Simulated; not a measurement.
# Gate voltage at the highest density: Ga2O2 monolayer

A layer charged from two gates alike needs a voltage that grows with the carrier density; the slope is e over the total capacitance.

How it was computed: unnamed code, plane waves with PAW datasets (the program's set soft_2), LDA; isolated slab, charged sheets 4.5 Å from the outer atoms behind model barriers, atoms held, Fermi-Dirac smearing of 0.02585 eV. The voltage is that of the gates (their mean) against the layer's Fermi level, from the uncharged case, which has a gap of 1.86 eV.

```tsv
run	added electrons (10¹³ per cm²)	gate voltage (V)
run 1	−1.00	−1.26
run 2	−2.00	−1.63
run 3	−4.00	−2.35
run 4	−7.00	−3.41
run 5	−11.00	?
```

**Question.** What value belongs in the row marked “?”, and how far can the other rows tell?

A least-squares line through the 4 rows shown has slope 0.3579 and intercept −0.9099; no row lies more than 0.01 V off it. The capacitance is 1.602/0.3579 = 4.48 µF/cm², against 3.94 µF/cm² for plates 4.5 Å apart in vacuum on both sides; it is the larger, as where the added charge has its centre outside the outer atoms (not examined here). The intercept is mostly the shift of the Fermi level from inside the gap to the band edge. At −11.00 it gives 0.3579 × (−11.00) + (−0.9099) = −4.85 V, beyond the rows fitted. Rounding and scatter of the rows alone allow about ±0.021 V there.

The run itself gives −4.83 V: a miss of +0.02 V, or 0.4 % of the value. The capacitance rises a little towards the highest density.

**Limits.** The gates are model sheets, not atoms, and low densities sample few k-points.

Wall times in the study that this comes from, which may hold more runs than are used here (LDA, GaO, 4 atoms, cutoff 420 eV), all on 4 threads of Intel Xeon Platinum 8488C (Sapphire Rapids), shared host:

| run | charge | k-mesh | wall time |
| --- | --- | --- | --- |
| cell relaxation | 0 | 12×12×1 | 18 s |
| SCF, bands and DOS | 0 | 54×54×1 | 43 s |
| SCF | +0.00792 | 54×54×1 | 45 s |
| SCF | +0.015842 | 54×54×1 | 45 s |
| SCF | +0.031684 | 54×54×1 | 45 s |
| SCF | +0.055446 | 54×54×1 | 48 s |
| SCF | +0.08713 | 54×54×1 | 50 s |
| SCF, bands and DOS | -0.015842 | 54×54×1 | 53 s |
| SCF, bands and DOS | -0.047526 | 54×54×1 | 54 s |

[Logs are printed without paths, hosts, clocks, repeated set-up lines and the standing remarks that a program may print on its own settings, such as how far it seeks lower states.]
